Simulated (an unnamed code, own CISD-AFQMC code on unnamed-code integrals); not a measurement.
BCl, SMILES `[B]Cl` (excited triplet) (charge 0, multiplicity 3). This triplet is an excited state, 2.52 eV above the relaxed singlet at the level composite: frozen-core CCSD(T) with HF/cc-pV5Z and the correlation energy extrapolated as X^-3 from cc-pVQZ and cc-pV5Z, plus CCSDT(Q) minus CCSD(T) in cc-pVTZ // B3LYP-D3(BJ)/def2-TZVP (unnamed code).

Cartesian coordinates (Å):
```xyz
2

B      0.8526     0.0000     0.0000
Cl    -0.8526     0.0000     0.0000
```
Charge 0, spin multiplicity 3.

Frozen-core correlation energies in cc-pVDZ at a geometry from B3LYP-D3(BJ)/def2-TZVP, on an HF energy of -484.08131 Ha (<S^2> = 2.01). Wave-function levels are from the unnamed code, the walk from an own CISD-AFQMC code on the unnamed code integrals (time step 0.005/Ha, trial state from CCSD amplitudes, largest double 0.04).

```csv
level,correlation energy (mHa)
MP2,-169.2
CCSD,-187.9
CCSD(T),-192.9
CCSDTQ,-194.0
```

Problem. What correlation energy does phaseless AFQMC give, and where does it lie among these levels?

Solution. -193.6 ± 0.3 mHa (one standard error). AFQMC minus each level: MP2 -24.4 mHa, CCSD -5.7 mHa, CCSD(T) -0.7 mHa, CCSDTQ +0.4 mHa.
